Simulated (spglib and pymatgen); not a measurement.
# MoH8(NO2)2 in C2/m

Space group C2/m (No. 12); a = 12.763 Å, b = 6.669 Å, c = 7.848 Å, α = γ = 90.00°, β = 117.18°

| atom | site | symmetry | x | y | z |
|---|---|---|---|---|---|
| H | 4i | m | 0.0672 | 0.5000 | 0.2022 |
| H | 4i | m | 0.4237 | 0.0000 | 0.1502 |
| H | 8j | 1 | 0.0265 | 0.3746 | 0.3497 |
| H | 4i | m | 0.1381 | 0.0000 | 0.0942 |
| H | 8j | 1 | 0.2104 | 0.1242 | 0.3077 |
| H | 4i | m | 0.0797 | 0.0000 | 0.2480 |
| Mo | 4i | m | 0.1696 | 0.0000 | 0.7215 |
| N | 4i | m | 0.0095 | 0.5000 | 0.2629 |
| N | 4i | m | 0.1591 | 0.0000 | 0.2400 |
| O | 4i | m | 0.0782 | 0.0000 | 0.8421 |
| O | 8j | 1 | 0.1417 | 0.2205 | 0.5756 |
| O | 4i | m | 0.1764 | 0.5000 | 0.1080 |

Do the factor-group analysis of the Γ-point phonons.

Point group 2/m, 30 atoms in the primitive cell, 90 modes. Γ = 27Ag + 18Bg + 18Au + 27Bu. Acoustic: Au + 2Bu. IR active: 17Au + 25Bu. Raman active: 27Ag + 18Bg. Silent: none. (Labels as in phonopy's character tables, standard setting.)

The structure is the DFT-relaxed one (GGA, GGA+U or r2SCAN) of Materials Project entry mp-1194494. By spglib and pymatgen, symprec 0.01 Å.
